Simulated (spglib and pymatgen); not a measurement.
**BaZnAsF: one structure**

Space group P4/nmm, origin choice 1 (No. 129); a = b = 4.299 Å, c = 9.622 Å, α = β = γ = 90.00°

| atom | site | symmetry | x | y | z |
|---|---|---|---|---|---|
| Ba | 2c | 4mm | 0.5000 | 0.0000 | 0.1645 |
| Zn | 2b | -4m2 | 0.5000 | 0.5000 | 0.5000 |
| As | 2c | 4mm | 0.0000 | 0.5000 | 0.3434 |
| F | 2a | -4m2 | 0.0000 | 0.0000 | 0.0000 |

**Question.** Which reflections appear in the electron diffraction pattern down [101]?

**Answer.** one of each Friedel pair, out to 0.93 1/Å (kinematic intensities, thin crystal, no double diffraction; above 0.5 % of the strongest):

```json
[
 {"hkl": "1 0 -1", "g (1/Å)": "0.255", "d (Å)": "3.925", "I (%)": "8.0"},
 {"hkl": "1 1 -1", "g (1/Å)": "0.345", "d (Å)": "2.899", "I (%)": "7.5"},
 {"hkl": "1 -1 -1", "g (1/Å)": "0.345", "d (Å)": "2.899", "I (%)": "7.5"},
 {"hkl": "020", "g (1/Å)": "0.465", "d (Å)": "2.150", "I (%)": "100"},
 {"hkl": "1 2 -1", "g (1/Å)": "0.530", "d (Å)": "1.885", "I (%)": "1.9"},
 {"hkl": "1 -2 -1", "g (1/Å)": "0.530", "d (Å)": "1.885", "I (%)": "1.9"},
 {"hkl": "2 1 -2", "g (1/Å)": "0.560", "d (Å)": "1.785", "I (%)": "26"},
 {"hkl": "2 -1 -2", "g (1/Å)": "0.560", "d (Å)": "1.785", "I (%)": "26"},
 {"hkl": "1 3 -1", "g (1/Å)": "0.743", "d (Å)": "1.346", "I (%)": "1.8"},
 {"hkl": "1 -3 -1", "g (1/Å)": "0.743", "d (Å)": "1.346", "I (%)": "1.8"},
 {"hkl": "2 3 -2", "g (1/Å)": "0.864", "d (Å)": "1.157", "I (%)": "9.8"},
 {"hkl": "2 -3 -2", "g (1/Å)": "0.864", "d (Å)": "1.157", "I (%)": "9.8"},
 {"hkl": "040", "g (1/Å)": "0.930", "d (Å)": "1.075", "I (%)": "23"}
]
```

The structure is the DFT-relaxed one (GGA, GGA+U or r2SCAN) of Materials Project entry mp-1079320. Worked out with spglib and pymatgen to 0.01 Å.
